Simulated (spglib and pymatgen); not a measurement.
Ce5Sb3 in P6₃/mcm

Space group P6₃/mcm (No. 193); a = 9.289 Å, b = 9.289 Å, c = 6.348 Å, α = 90.00°, β = 90.00°, γ = 120.00°

```
atom  site  symmetry       x       y       z
----  ----  --------  ------  ------  ------
Ce      4d       3.2  0.3333  0.6667  0.0000
Ce      6g       m2m  0.2550  0.2550  0.2500
Sb      6g       m2m  0.6149  0.6149  0.2500
```

Q: Decompose the zone-centre vibrations into irreducible representations and say which are IR or Raman active.

A: Point group 6/mmm, 16 atoms in the primitive cell, 48 modes. Γ = 2A1g + 3A2g + B1g + 2B2g + 3E1g + 5E2g + 3A2u + 3B1u + 2B2u + 5E1u + 3E2u. Acoustic: A2u + E1u. IR active: 2A2u + 4E1u. Raman active: 2A1g + 3E1g + 5E2g. Silent: 3A2g + B1g + 2B2g + 3B1u + 2B2u + 3E2u. (Labels as in phonopy's character tables, standard setting.)

Structure: Materials Project mp-1188999, relaxed with DFT. Analysis: spglib and pymatgen, 0.01 Å.
